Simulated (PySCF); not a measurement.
Gas-phase reaction: Ge3H8 + 3 HCl = 3 GeHCl + 4 H2

Method: PySCF energies plus ideal-gas RRHO corrections (1 bar). † marks an energy on the PBE0/def2-TZVP geometry and frequencies. All species are closed-shell singlets. B3LYP is the form with VWN-RPA correlation. Ge: all electrons, no relativistic terms. GeHCl: computed as isolated molecules; such fragments, hydroxides, amides, oligomers or adducts are transient or little studied in the gas. The harmonic model lacks anharmonicity and excited electronic states, which grow with temperature; levels with a mode under 35 cm⁻¹ are left out. Internal rotation in Ge3H8 is treated as a harmonic vibration of one conformer, which makes the entropy rough.

ΔH° and ΔS° at 298 K: B3LYP/def2-TZVP† 152 kJ, 368 J/K; PBE0/def2-QZVP† 253 kJ, 368 J/K; LDA/def2-TZVP† 324 kJ, 368 J/K; ωB97M-V/def2-TZVP† 202 kJ, 368 J/K; ωB97X-V/def2-TZVP† 248 kJ, 368 J/K.

Q: With the heat capacities included, give log10 K (1 bar) at 500, 600, 800, 1200, 2000 K from B3LYP/def2-TZVP†, PBE0/def2-QZVP†, LDA/def2-TZVP†, ωB97M-V/def2-TZVP†, ωB97X-V/def2-TZVP†.

A: 
```json
[
 {"T (K)": "500", "B3LYP/def2-TZVP†": "3.5", "PBE0/def2-QZVP†": "-7.1", "LDA/def2-TZVP†": "-14.5", "ωB97M-V/def2-TZVP†": "-1.7", "ωB97X-V/def2-TZVP†": "-6.6"},
 {"T (K)": "600", "B3LYP/def2-TZVP†": "6.2", "PBE0/def2-QZVP†": "-2.6", "LDA/def2-TZVP†": "-8.8", "ωB97M-V/def2-TZVP†": "1.8", "ωB97X-V/def2-TZVP†": "-2.2"},
 {"T (K)": "800", "B3LYP/def2-TZVP†": "9.6", "PBE0/def2-QZVP†": "3.0", "LDA/def2-TZVP†": "-1.7", "ωB97M-V/def2-TZVP†": "6.3", "ωB97X-V/def2-TZVP†": "3.3"},
 {"T (K)": "1200", "B3LYP/def2-TZVP†": "12.8", "PBE0/def2-QZVP†": "8.4", "LDA/def2-TZVP†": "5.3", "ωB97M-V/def2-TZVP†": "10.7", "ωB97X-V/def2-TZVP†": "8.6"},
 {"T (K)": "2000", "B3LYP/def2-TZVP†": "15.1", "PBE0/def2-QZVP†": "12.4", "LDA/def2-TZVP†": "10.6", "ωB97M-V/def2-TZVP†": "13.8", "ωB97X-V/def2-TZVP†": "12.6"}
]
```
